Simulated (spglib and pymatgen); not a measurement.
Ho2B6Rh: orthorhombic, a = 9.1422 Å, b = 11.4690 Å, c = 3.6416 Å, α = 90.00°, β = 90.00°, γ = 90.00°.

Problem. Give the spacings of the planes (3 -2 0) and (2 -1 3) and the angle between them.

Solution. d(3 -2 0) = 2.691 Å, d(2 -1 3) = 1.167 Å, angle between normals 74.1°; both lie in the zone [-6 -9 1].

Problem. Give the spacings of the planes (120) and (2 -2 1) and the angle between them.

Solution. d(120) = 4.858 Å, d(2 -2 1) = 2.551 Å, angle between normals 94.6°; both lie in the zone [2 -1 -6].

Problem. Give the spacings of the planes (2 3 -1) and (-2 3 3) and the angle between them.

Solution. d(2 3 -1) = 2.284 Å, d(-2 3 3) = 1.122 Å, angle between normals 121.8°; both lie in the zone [3 -1 3].

The structure is the DFT-relaxed one (GGA, GGA+U or r2SCAN) of Materials Project entry mp-1212391. Worked out with spglib and pymatgen to 0.01 Å.
